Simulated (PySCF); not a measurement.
C₂H₃ClO₂Si, SMILES C1O[SiH](OC=1)Cl. Heavy atoms are numbered as in [Cl:1][SiH:2]1[O:3][CH:4]=[CH:5][O:6]1. Hydrogens are named by the atom that carries them.

Geometry optimised at PBE0-D3(BJ)/def2-SVP. The structure was generated by enumeration, and PubChem lists no compound with its InChIKey, so it may never have been made.

The numbers are results of B3LYP/def2-TZVP (PySCF), not measurements.

ESP charges are fitted to the potential on shells at 1.4 to 2.0 van der Waals radii. Atomic charges (e), one atom of each kind:

```
atom       Mulliken  ESP fit  meta-Löwdin  Löwdin    IAO
---------  --------  -------  -----------  ------  -----
Cl1           -0.21    -0.10        -0.28    0.26  -0.31
Si2 (SiH)      0.71     0.39         1.22   -0.13   1.34
O3                …    -0.21        -0.57    0.12  -0.60
C4 (CH)           …    -0.12         0.01   -0.30  -0.02
H on Si2          …     0.02        -0.10   -0.04  -0.14
H on C4        0.13     0.17         0.14    0.13   0.17
```

Task: What belongs in the gaps? (The exact figures need the calculation; the answer reports its results.)

Result: 
- O3, Mulliken: -0.36
- C4 (CH), Mulliken: 0.00
- H on Si2, Mulliken: -0.03

Computed Mayer and Wiberg (Löwdin basis) orders of the bonds:
```json
[
 {"bond": "Cl1–Si2", "Mayer": "1.19", "Wiberg": "1.88"},
 {"bond": "Si2–O3", "Mayer": "1.10", "Wiberg": "1.40"},
 {"bond": "O3–C4", "Mayer": "1.00", "Wiberg": "1.54"},
 {"bond": "C4–C5", "Mayer": "1.82", "Wiberg": "2.03"},
 {"bond": "Si2–O6", "Mayer": "1.10", "Wiberg": "1.40"},
 {"bond": "C5–O6", "Mayer": "1.00", "Wiberg": "1.54"}
]
```
